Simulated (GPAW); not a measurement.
# Convergence study of shifted k-point meshes for YN (I4mm, 2 atoms in the cell)

```
CELL_PARAMETERS angstrom
      0.00000     2.42780     2.42780
      2.42780     0.00000     2.42780
      2.42780     2.42780     0.00000
ATOMIC_POSITIONS crystal
  Y  0.01030 0.01030 0.98970
  N  0.50000 0.50000 0.50000
```

Computed with PBE, GPAW PAW datasets PBE (gpaw-data 1.0.1) (plane waves; GPAW).

Base settings: mode = pw; ecut = 900 eV; xc = PBE; kpts = 5 5 5; mesh shift (steps) = 0 0 0; occupations.name = fermi-dirac; occupations.width = 0.01 eV; nbands = -6; convergence.forces = 0.001 eV/Å; convergence.bands = -4.

In this ladder: kpts_shift = 0.5 0.5 0.5.

Shifted meshes do not hold Γ, so a gap read on them misses any band edge there.

Only quantities that move along the ladder and can be compared are tabulated.

The count of work is k-points × plane waves × bands × iterations; it is no time. 

The starting cell has typed, rounded lattice constants, without a prior relaxation at this level. Its lattice was rescaled by up to half a per cent. One atom was moved a little off its site on purpose.

```tsv
kpts	free energy less the last step's (meV/atom)	largest difference of a force vector from the last step's (eV/Å)	gap on the mesh (eV)	count of work / last
2 2 2	-103.49	0.225	4.087	0.0020
3 3 3	-7.02	0.074	2.370	0.0067
4 4 4	-0.42	0.028	1.606	0.013
5 5 5	-0.02	0.011	1.191	0.028
6 6 6	-0.01	0.005	0.938	0.048
7 7 7	-0.01	0.002	0.771	0.076
8 8 8	-0.01	0.002	0.655	0.11
9 9 9	-0.01	0.001	0.570	0.16
10 10 10	0.00	0.000	0.506	0.21
11 11 11	0.00	0.001	0.457	0.28
12 12 12	0.00	0.001	0.418	0.36
15 15 15	0.00	0.002	0.341	0.61
17 17 17	0.00	0.000	0.309	1.0
```

Coarsest kpts that holds the forces within 0.01 eV/Å of the last step, with all finer ones: 6 6 6, at 0.048 of the last step's count of work; the step before is off by 0.011 eV/Å.

Coarsest kpts that holds the free energy within 1 meV/atom of the last step, with all finer ones: 4 4 4, at 0.013 of the last step's count of work; the step before is off by 7.0 meV/atom.
